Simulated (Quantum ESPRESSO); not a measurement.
## Quantum ESPRESSO run on Pb (Fm-3m, 1 atom in the cell): self-consistent single point

Level of theory: PBE, PSlibrary PAW (PBE, semicore) pseudopotentials (plane waves; Quantum ESPRESSO 7.5).

Input:

```fortran
&CONTROL
  calculation = 'scf'
  prefix = 'pwscf'
  outdir = './tmp'
  pseudo_dir = './'
  verbosity = 'high'
  tprnfor = .true.
  tstress = .true.
/
&SYSTEM
  ibrav = 0
  nat = 1
  ntyp = 1
  ecutwfc = 55
  ecutrho = 330
  occupations = 'smearing'
  smearing = 'fd'
  degauss = 0.0073499
/
&ELECTRONS
  conv_thr = 1.0d-9
  mixing_beta = 0.4
/
ATOMIC_SPECIES
Pb   207.2000  Pb.pbe-dn-kjpaw_psl.1.0.0.UPF
CELL_PARAMETERS {angstrom}
   0.0000000000     2.5197030000     2.5197030000
   2.5197030000     0.0000000000     2.5197030000
   2.5197030000     2.5197030000     0.0000000000
ATOMIC_POSITIONS {crystal}
Pb    0.0000000000    0.0000000000    0.0000000000
K_POINTS {automatic}
8 8 8  0 0 0
```

Log, with long lists cut:

```
     file Pb.pbe-dn-kjpaw_psl.1.0.0.UPF: wavefunction(s)  6S 6P 5D renormalized
     Message from routine setup:
     using ibrav=0 with symmetry is DISCOURAGED, use correct ibrav instead
     G-vector sticks info
     --------------------
     sticks:   dense  smooth     PW     G-vecs:    dense   smooth      PW
     Sum        1039     685    211                22075    11935    2085

     bravais-lattice index     =            0
     lattice parameter (alat)  =       6.7338  a.u.
     unit-cell volume          =     215.9109 (a.u.)^3
     number of atoms/cell      =            1
     number of atomic types    =            1
     number of electrons       =        14.00
     number of Kohn-Sham states=           11
     kinetic-energy cutoff     =      55.0000  Ry
     charge density cutoff     =     330.0000  Ry
     scf convergence threshold =      1.0E-09
     mixing beta               =       0.4000
     number of iterations used =            8  plain     mixing
     Exchange-correlation= SLA  PW   PBX  PBC
                           (   1   4   3   4   0   0   0)

     crystal axes: (cart. coord. in units of alat)
               a(1) = (   0.000000   0.707107   0.707107 )
               a(2) = (   0.707107   0.000000   0.707107 )
               a(3) = (   0.707107   0.707107   0.000000 )

     reciprocal axes: (cart. coord. in units 2 pi/alat)
               b(1) = ( -0.707107  0.707107  0.707107 )
               b(2) = (  0.707107 -0.707107  0.707107 )
               b(3) = (  0.707107  0.707107 -0.707107 )

     ./Pb.pbe-dn-kjpaw_psl.1.0.0.UPF
     Pseudo is Projector augmented-wave + core cor, Zval = 14.0
     Shape of augmentation charge: PSQ
     Using radial grid of 1281 points,  6 beta functions with:
     Q(r) pseudized with 0 coefficients

     atomic species   valence    mass     pseudopotential
     Pb               14.00   207.20000     Pb( 1.00)

     48 Sym. Ops., with inversion, found

   Cartesian axes

     site n.     atom                  positions (alat units)
         1        Pb     tau(   1) = (   0.0000000   0.0000000   0.0000000  )

   Crystallographic axes

     site n.     atom                  positions (cryst. coord.)
         1        Pb     tau(   1) = (  0.0000000  0.0000000  0.0000000  )

     number of k points=    29  Fermi-Dirac smearing, width (Ry)=  0.0073
                       cart. coord. in units 2pi/alat
        k(    1) = (   0.0000000   0.0000000   0.0000000), wk =   0.0039062
        k(    2) = (   0.0883883   0.0883883  -0.0883883), wk =   0.0312500
        k(    3) = (   0.1767767   0.1767767  -0.1767767), wk =   0.0312500
   [... 26 lines left out ...]

     Dense  grid:    22075 G-vectors     FFT dimensions: (  40,  40,  40)

     Smooth grid:    11935 G-vectors     FFT dimensions: (  32,  32,  32)

     Initial potential from superposition of free atoms

     starting charge      13.9977, renormalised to      14.0000

     Self-consistent Calculation

     iteration #  1     ecut=    55.00 Ry     beta= 0.40
     Davidson diagonalization with overlap

---- Real-time Memory Report at c_bands before calling an iterative solver
           117 MiB given to the printing process from OS
            29 MiB allocation reported by mallinfo(arena+hblkhd)
------------------
     ethr =  1.00E-02,  avg # of iterations =  4.3

     Threshold (ethr) on eigenvalues was too large:
     Diagonalizing with lowered threshold

     Davidson diagonalization with overlap

---- Real-time Memory Report at c_bands before calling an iterative solver
           128 MiB given to the printing process from OS
            34 MiB allocation reported by mallinfo(arena+hblkhd)
------------------
     ethr =  1.45E-05,  avg # of iterations =  6.8

     total energy              =    -870.54979594 Ry
     estimated scf accuracy    <       0.00204096 Ry

     iteration #  2     ecut=    55.00 Ry     beta= 0.40
     Davidson diagonalization with overlap

---- Real-time Memory Report at c_bands before calling an iterative solver
           130 MiB given to the printing process from OS
            36 MiB allocation reported by mallinfo(arena+hblkhd)
------------------
     ethr =  1.46E-05,  avg # of iterations =  1.0

     total energy              =    -870.54985564 Ry
     estimated scf accuracy    <       0.00039149 Ry

     iteration #  3     ecut=    55.00 Ry     beta= 0.40
     Davidson diagonalization with overlap

---- Real-time Memory Report at c_bands before calling an iterative solver
           131 MiB given to the printing process from OS
            37 MiB allocation reported by mallinfo(arena+hblkhd)
------------------
     ethr =  2.80E-06,  avg # of iterations =  3.0

     total energy              =    -870.54990566 Ry
     estimated scf accuracy    <       0.00003226 Ry

   [... 4 blocks of this kind left out ...]

     iteration #  8     ecut=    55.00 Ry     beta= 0.40
     Davidson diagonalization with overlap

---- Real-time Memory Report at c_bands before calling an iterative solver
           132 MiB given to the printing process from OS
            39 MiB allocation reported by mallinfo(arena+hblkhd)
------------------
     ethr =  1.00E-10,  avg # of iterations =  2.0

     total energy              =    -870.54990912 Ry
     estimated scf accuracy    <          1.1E-09 Ry

     iteration #  9     ecut=    55.00 Ry     beta= 0.40
     Davidson diagonalization with overlap

---- Real-time Memory Report at c_bands before calling an iterative solver
           133 MiB given to the printing process from OS
            39 MiB allocation reported by mallinfo(arena+hblkhd)
------------------
     ethr =  8.02E-12,  avg # of iterations =  1.0

     End of self-consistent calculation

          k = 0.0000 0.0000 0.0000 (  1459 PWs)   bands (ev):

    -6.6165  -6.6165  -6.6165  -6.4992  -6.4992  -0.9803  17.4272  17.4272
    17.4272  20.4173  21.0772

     occupation numbers
     1.0000   1.0000   1.0000   1.0000   1.0000   1.0000   0.0000   0.0000
     0.0000   0.0000   0.0000

          k = 0.0884 0.0884-0.0884 (  1462 PWs)   bands (ev):

    -6.6167  -6.5996  -6.5996  -6.4986  -6.4986  -0.6965  14.7641  17.0964
    17.0964  19.7503  22.4237

     occupation numbers
     1.0000   1.0000   1.0000   1.0000   1.0000   1.0000   0.0000   0.0000
     0.0000   0.0000   0.0000

   [... 27 blocks of this kind left out ...]

     the Fermi energy is    10.3847 ev

!    total energy              =    -870.54990912 Ry
     estimated scf accuracy    <          4.8E-10 Ry
     smearing contrib. (-TS)   =      -0.00097654 Ry
     internal energy E=F+TS    =    -870.54893258 Ry

     The total energy is F=E-TS. E is the sum of the following terms:
     one-electron contribution =     -30.67390740 Ry
     hartree contribution      =      27.76617416 Ry
     xc contribution           =     -32.57691901 Ry
     ewald contribution        =     -94.36351960 Ry
     one-center paw contrib.   =    -740.70076072 Ry
      -> PAW hartree energy AE =      97.10917561 Ry
      -> PAW hartree energy PS =     -97.37107559 Ry
      -> PAW xc energy AE      =    -772.35995152 Ry
      -> PAW xc energy PS      =      31.92109077 Ry
      -> total E_H with PAW    =      27.50427419 Ry
      -> total E_XC with PAW   =    -773.01577976 Ry

     convergence has been achieved in   9 iterations

     Forces acting on atoms (cartesian axes, Ry/au):

     atom    1 type  1   force =     0.00000000    0.00000000    0.00000000

     Total force =     0.000000     Total SCF correction =     0.000000

          total   stress  (Ry/bohr**3)                   (kbar)     P=      -11.63
  -0.00007904   0.00000000   0.00000000          -11.63        0.00        0.00
   0.00000000  -0.00007904   0.00000000            0.00      -11.63        0.00
   0.00000000   0.00000000  -0.00007904            0.00        0.00      -11.63

   JOB DONE.
```

The run converged in 9 iterations.

The starting cell comes from a database of computed structures (which also holds hypothetical and non-ambient phases and stackings), without a prior relaxation at this level. Its lattice was rescaled by a random factor within 2.5 % of one.
